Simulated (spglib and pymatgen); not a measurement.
```
LaZn
1.0
    3.75622     0.00000     0.00000
    0.00000     3.75622     0.00000
    0.00000     0.00000     3.75622
La Zn
1 1
Direct
  0.00000   0.00000   0.00000
  0.50000   0.50000   0.50000
```

Question: Compute the reciprocal basis b1, b2, b3 (a_i·b_j = 2π δ_ij).

Answer: rows in 1/Å:
```
1.6727  0.0000  0.0000
0.0000  1.6727  0.0000
0.0000  0.0000  1.6727
```

Zone volume 4.680 Å⁻³.

Question: How many irreducible k-points remain of a Γ-centred 9×9×9 mesh, with time reversal?

Answer: 35 of 729.

Question: Which high-symmetry points and path would a band plot use?

Answer: Several could match; the one computed here: the path of Hinuma et al. (seekpath, lattice type cP2): Γ–X, X–M, M–Γ, Γ–R, R–X, R–M.

```csv
point,k1,k2,k3
Γ,0.0000,0.0000,0.0000
X,0.0000,0.5000,0.0000
M,0.5000,0.5000,0.0000
R,0.5000,0.5000,0.5000
```

Structure: Materials Project mp-2615, relaxed with DFT. By spglib and pymatgen, symprec 0.01 Å.
